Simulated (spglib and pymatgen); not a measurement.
Space group P6₃mc (No. 186); a = b = 9.0837 Å, c = 7.7149 Å, α = β = 90.00°, γ = 120.00°

```
atom  site  symmetry       x       y       z
----  ----  --------  ------  ------  ------
Ca      6c       .m.  0.0484  0.5242  0.4974
Cu      6c       .m.  0.1003  0.2005  0.4717
Cu      2a       3m.  0.0000  0.0000  0.2201
Cu      6c       .m.  0.1625  0.3249  0.1625
Cu      2b       3m.  0.6667  0.3333  0.3364
Sn      2b       3m.  0.3333  0.6667  0.1921
Sn      6c       .m.  0.3367  0.1684  0.2881
```

Problem. Decompose the zone-centre vibrations into irreducible representations and say which are IR or Raman active.

Solution. Point group 6mm, 30 atoms in the primitive cell, 90 modes. Γ = 11A1 + 4A2 + 11B1 + 4B2 + 15E1 + 15E2. Acoustic: A1 + E1. IR active: 10A1 + 14E1. Raman active: 10A1 + 14E1 + 15E2. Silent: 4A2 + 11B1 + 4B2. (Labels as in phonopy's character tables, standard setting.)

Coordinates from mp-570710 of the Materials Project (computed, not measured). (spglib and pymatgen; tolerance 0.01 Å.)
